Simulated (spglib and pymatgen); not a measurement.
# AlNi9B8 in Cmcm

```cif
data_Al4B32Ni36
_chemical_formula_sum 'Al4 Ni36 B32'
_space_group_name_H-M_alt 'Cmcm'
_space_group_IT_number 63
_space_group_name_Hall '-C 2c 2'
_cell_length_a 7.12094
_cell_length_b 8.11111
_cell_length_c 10.74096
_cell_angle_alpha 90.000
_cell_angle_beta 90.000
_cell_angle_gamma 90.000
loop_
_space_group_symop_operation_xyz
  'x, y, z'
  '-x, -y, -z'
  '-x, -y, z+1/2'
  'x, y, -z+1/2'
  'x, -y, -z'
  '-x, y, z'
  '-x, y, -z+1/2'
  'x, -y, z+1/2'
  'x+1/2, y+1/2, z'
  '-x+1/2, -y+1/2, -z'
  '-x+1/2, -y+1/2, z+1/2'
  'x+1/2, y+1/2, -z+1/2'
  'x+1/2, -y+1/2, -z'
  '-x+1/2, y+1/2, z'
  '-x+1/2, y+1/2, -z+1/2'
  'x+1/2, -y+1/2, z+1/2'
loop_
_atom_site_label
_atom_site_type_symbol
_atom_site_symmetry_multiplicity
_atom_site_Wyckoff_symbol
_atom_site_fract_x
_atom_site_fract_y
_atom_site_fract_z
_atom_site_occupancy
Al1 Al 4 c 0.00000 0.08230 0.75000 1
Ni1 Ni 4 a 0.00000 0.00000 0.00000 1
Ni2 Ni 8 f 0.00000 0.71270 0.08100 1
Ni3 Ni 8 g 0.22380 0.17430 0.25000 1
Ni4 Ni 16 h 0.19090 0.43210 0.11430 1
B1 B 4 c 0.00000 0.56990 0.25000 1
B2 B 4 c 0.00000 0.35490 0.25000 1
B3 B 8 f 0.00000 0.22020 0.12030 1
B4 B 16 h 0.21200 0.17100 0.05140 1
```

Do the factor-group analysis of the Γ-point phonons.

Point group mmm, 36 atoms in the primitive cell, 108 modes. Γ = 15Ag + 13B1g + 9B2g + 14B3g + 10Au + 16B1u + 17B2u + 14B3u. Acoustic: B1u + B2u + B3u. IR active: 15B1u + 16B2u + 13B3u. Raman active: 15Ag + 13B1g + 9B2g + 14B3g. Silent: 10Au. (Labels as in phonopy's character tables, standard setting.)

Coordinates from mp-1194505 of the Materials Project (computed, not measured). By spglib and pymatgen, symprec 0.01 Å.
